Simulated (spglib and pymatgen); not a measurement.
## Cs$_{3}$Mo$_{2}$Cl$_{9}$: a form to analyse

```
CELL_PARAMETERS angstrom
      7.38763     0.00000     0.00000
     -3.69381     6.39788     0.00000
      0.00000     0.00000    17.94128
ATOMIC_POSITIONS crystal
  Cs 0.00000 0.00000 0.75000
  Cs 0.00000 0.00000 0.25000
  Cs 0.66667 0.33333 0.57192
  Cs 0.33333 0.66667 0.42808
  Cs 0.33333 0.66667 0.07192
  Cs 0.66667 0.33333 0.92808
  Mo 0.66667 0.33333 0.32705
  Mo 0.33333 0.66667 0.67295
  Mo 0.33333 0.66667 0.82705
  Mo 0.66667 0.33333 0.17295
  Cl 0.01000 0.50500 0.75000
  Cl 0.99000 0.49500 0.25000
  Cl 0.50500 0.01000 0.25000
  Cl 0.49500 0.99000 0.75000
  Cl 0.49500 0.50500 0.75000
  Cl 0.50500 0.49500 0.25000
  Cl 0.64215 0.82108 0.59627
  Cl 0.35785 0.17892 0.40373
  Cl 0.82108 0.64215 0.09627
  Cl 0.17892 0.35785 0.90373
  Cl 0.17892 0.82108 0.59627
  Cl 0.82108 0.17892 0.40373
  Cl 0.35785 0.17892 0.09627
  Cl 0.64215 0.82108 0.90373
  Cl 0.17892 0.35785 0.59627
  Cl 0.82108 0.64215 0.40373
  Cl 0.82108 0.17892 0.09627
  Cl 0.17892 0.82108 0.90373
```

Q: Determine the space group and list the independent atoms.

A: Hexagonal, point group 6/mmm, Pearson symbol hP28; the primitive cell holds 28 atoms. Sites, in one of the equivalent choices of origin:

Space group P6₃/mmc (No. 194); a = 7.388 Å, b = 7.388 Å, c = 17.941 Å, α = 90.00°, β = 90.00°, γ = 120.00°

```tsv
atom	site	symmetry	x	y	z
Cs	2b	-6m2	0.0000	0.0000	0.2500
Cs	4f	3m.	0.3333	0.6667	0.0719
Mo	4f	3m.	0.6667	0.3333	0.1729
Cl	6h	mm2	0.5050	0.0100	0.2500
Cl	12k	.m.	0.3578	0.1789	0.0963
```

Coordinates from mp-541742 of the Materials Project (computed, not measured). Worked out with spglib and pymatgen to 0.01 Å.
